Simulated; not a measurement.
# NbP in Fm-3m

Space group Fm-3m (No. 225); a = b = c = 5.0665 Å, α = β = γ = 90.00°

| atom | site | symmetry | x | y | z |
|---|---|---|---|---|---|
| P | 4a | m-3m | 0.0000 | 0.0000 | 0.0000 |
| Nb | 4b | m-3m | 0.5000 | 0.5000 | 0.5000 |

All Nb atoms are moved by 0.15 Å along [001], the rest is kept.

Task: Give the symmetry of the changed crystal and its independent sites.

Result: Tetragonal, point group 4mm (order 8, from 48), Pearson symbol tI4. Geometry alone; nothing is said of energy. Sites in one of the equivalent settings:

Space group I4mm (No. 107); a = 3.583 Å, b = 3.583 Å, c = 5.066 Å, α = 90.00°, β = 90.00°, γ = 90.00°

```json
[
 {"atom": "P", "site": "2a", "symmetry": "4mm", "x": "0.0000", "y": "0.0000", "z": "0.0000"},
 {"atom": "Nb", "site": "2a", "symmetry": "4mm", "x": "0.0000", "y": "0.0000", "z": "0.4704"}
]
```

Cell and atoms are relaxed ones (r2SCAN, not spin-polarised, no dispersion term). These elements were put into this structure type; it need not be a real phase. (spglib and pymatgen; tolerance 0.01 Å.)
